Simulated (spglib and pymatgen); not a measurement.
Film: Sc(CoGe)6, P6/mmm (No. 191), a = b = 5.0437 Å, c = 7.7906 Å, α = β = 90.00°, γ = 120.00°.

Substrate: Si, Fd-3m, origin choice 1 (No. 227), a = b = c = 5.4437 Å, α = β = γ = 90.00°; face (001).

Task: Find a small coincidence cell for low-index faces of Sc(CoGe)6 on Si (001), and its misfit.

Result: One answer among several that fit: lattice matching after Zur and McGill, cells up to 250 Å², about 3 % in length and 1 % in angle, strain as put on the film; geometry alone, chemistry at the interface ignored.

```tsv
film face	film meshes	substrate meshes	area (Å²)	side 1 (Å)	side 2 (Å)	angle (°)	strain 1 (%)	strain 2 (%)
(001)	10	15	222.3	8.61	25.82	90.0	-1.5	+2.4
(100)	3	8	118.5	7.70	15.40	90.0	-1.2	+1.8
(110)	3	14	207.4	7.70	26.94	90.0	-1.2	+2.8
(101)	none	–	–	–	–	–	–	–
```

Si: Coordinates from mp-149 of the Materials Project (computed, not measured).

Coordinates from mp-1104953 of the Materials Project (computed, not measured). Analysis: spglib and pymatgen, 0.01 Å.
